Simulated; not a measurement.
DFT, PBE, plane waves, its soft PAW files of 3 December: W(110) slab of 6 layers, 1x1, O adatom, atoms displaced (W6O), unrelaxed, 7 atoms. Basis and mesh were picked for this test and aren't claimed converged.

```json
{
  "cell": "3.17, 2.74, 22.79 Å; 90, 90, 54.7°",
  "distance_to_the_nearest_atom": "2.07 to 2.74 Å",
  "task": "single point",
  "k mesh": "10×10×1",
  "hamiltonian.xc": "pbe",
  "kind_of_files": "paw",
  "scf.occupations.method": "fermi_dirac",
  "scf.occupations.width": "0.1 eV",
  "output.forces": "true",
  "binding of workers (--pin)": "off",
  "k-point pools (--kpoint-pools)": "1",
  "memory maximum (--max-ram)": "8GiB",
  "accuracy": "medium (default)",
  "basis.precision": "auto (default)",
  "basis.xc_grid": "2 (default)",
  "scf.eigensolver.kind": "auto (default)",
  "scf.convergence.dr2_threshold": "1e-07 (default)",
  "scf.lower_state_search": "light (default)",
  "k-points after symmetry": "52",
  "bands_at_the_start": "54",
  "electrons": "90",
  "plane waves at Γ": "3207",
  "cutoff (eV)": "420",
  "FFT grid": "24×20×160",
  "symmetry_operations": "1"
}
```

Settings of this run: scf.mixing.algorithm = broyden, scf.mixing.preconditioner = auto, scf.mixing.beta = 0.1, scf.algorithm = auto; 4 threads.

```tsv
iteration	dr2 (eV)	Hψ
1	2.64e1	12789
2	1.95e1	3421
3	1.15e1	7929
4	1.27e1	3335
5	8.82e0	3267
6	4.68e0	2964
7	1.14e0	4930
8	2.78e-1	4577
9	2.26e-1	3021
10	2.35e-1	4967
11	8.25e-2	3214
12	7.67e-2	3419
13	1.57e-2	3439
14	1.31e-2	3351
15	2.40e-3	3797
16	1.93e-4	4056
17	1.45e-4	4324
18	3.74e-5	2963
19	6.61e-6	3918
20	4.17e-6	3669
21	2.69e-6	3427
22	1.68e-6	3688
23	4.71e-7	3978
24	2.02e-7	4166
25	3.74e-8	10632
```

It converged after 25 SCF iterations.

Question: Which change of one setting makes this cycle converge in far fewer steps?

Answer: Several could match; the one computed here: scf.mixing.beta = 0.7 (10 SCF iterations) or scf.mixing.beta = not set (13 SCF iterations) or scf.mixing.beta = 1 (13 SCF iterations), all else kept. The other changes of this size gave: scf.mixing.beta = 0.3 (15). In that run the program took: scf.mixing.preconditioner LDOS, scf.eigensolver.kind band_cg, --slots 4. The first change moves the result by: energy under 0.001 meV/atom, forces (largest component) 0.24 meV/Å. Counts are of single runs.

Keys are those of the program.
